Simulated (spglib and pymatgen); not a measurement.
Nd₂Al₃Ge in Pmm2

```cif
data_Al3GeNd2
_chemical_formula_sum 'Nd2 Al3 Ge1'
_space_group_name_H-M_alt 'Pmm2'
_space_group_IT_number 25
_space_group_name_Hall 'P 2 -2'
_cell_length_a 4.28706
_cell_length_b 4.32003
_cell_length_c 7.50080
_cell_angle_alpha 90.000
_cell_angle_beta 90.000
_cell_angle_gamma 90.000
loop_
_space_group_symop_operation_xyz
  'x, y, z'
  '-x, -y, z'
  '-x, y, z'
  'x, -y, z'
loop_
_atom_site_label
_atom_site_type_symbol
_atom_site_symmetry_multiplicity
_atom_site_Wyckoff_symbol
_atom_site_fract_x
_atom_site_fract_y
_atom_site_fract_z
_atom_site_occupancy
Nd1 Nd 1 b 0.00000 0.50000 0.00494 1
Nd2 Nd 1 a 0.00000 0.00000 0.49577 1
Al1 Al 1 c 0.50000 0.00000 0.83142 1
Al2 Al 1 c 0.50000 0.00000 0.16646 1
Al3 Al 1 d 0.50000 0.50000 0.66562 1
Ge1 Ge 1 d 0.50000 0.50000 0.33579 1
```

Problem. How many optical modes are there at Γ, of which symmetry, and which show in IR and Raman spectra?

Solution. Point group mm2, 6 atoms in the primitive cell, 18 modes. Γ = 6A1 + 6B1 + 6B2. Acoustic: A1 + B1 + B2. IR active: 5A1 + 5B1 + 5B2. Raman active: 5A1 + 5B1 + 5B2. Silent: none. (Labels as in phonopy's character tables, standard setting.)

Problem. Can this crystal be polar, piezoelectric or chiral, and how many independent tensor components has it?

Solution. 
- Point group: mm2
- Centre of inversion: no
- Chiral (Sohncke) group: no
- Spontaneous polarisation: allowed, components z
- Dielectric tensor: 3 independent; non-zero ε11, ε22, ε33
- Piezoelectric tensor: 5 independent; non-zero d15, d24, d31, d32, d33
- Elastic tensor: 9 independent; non-zero C11, C12, C13, C22, C23, C33, C44, C55, C66

(Cartesian frame: a along x, b in the xy plane; Voigt indices.)

The structure is the DFT-relaxed one (GGA, GGA+U or r2SCAN) of Materials Project entry mp-1220330. Worked out with spglib and pymatgen to 0.01 Å.
